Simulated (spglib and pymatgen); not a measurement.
**Er₂CuNi in Amm2**

```cif
data_Cu2Er4Ni2
_chemical_formula_sum 'Er4 Cu2 Ni2'
_space_group_name_H-M_alt 'Amm2'
_space_group_IT_number 38
_space_group_name_Hall 'A 2 -2'
_cell_length_a 4.33969
_cell_length_b 3.63121
_cell_length_c 9.97531
_cell_angle_alpha 90.000
_cell_angle_beta 90.000
_cell_angle_gamma 90.000
loop_
_atom_site_label
_atom_site_type_symbol
_atom_site_symmetry_multiplicity
_atom_site_Wyckoff_symbol
_atom_site_fract_x
_atom_site_fract_y
_atom_site_fract_z
_atom_site_occupancy
Er1 Er 2 b 0.50000 0.50000 0.63884 1
Er2 Er 2 a 0.00000 0.00000 0.86113 1
Cu1 Cu 2 b 0.50000 0.50000 0.92756 1
Ni1 Ni 2 a 0.00000 0.00000 0.57247 1
```

**Question.** What layers does a cut along (010) meet, and what is the surface unit cell?

**Answer.** Surface mesh 4.340 Å × 9.975 Å, angle 90.0°, area 43.29 Å². The stacking repeats (up to a lateral shift) every 1.816 Å. Layers (atoms within 0.1 Å grouped), per mesh:

| layer | height (Å) | atoms | gap to next (Å) |
|---|---|---|---|
| 1 | 0.00 | Cu Er2 Ni | 1.82 |

The structure is the DFT-relaxed one (GGA, GGA+U or r2SCAN) of Materials Project entry mp-1225072. Analysis: spglib and pymatgen, 0.01 Å.
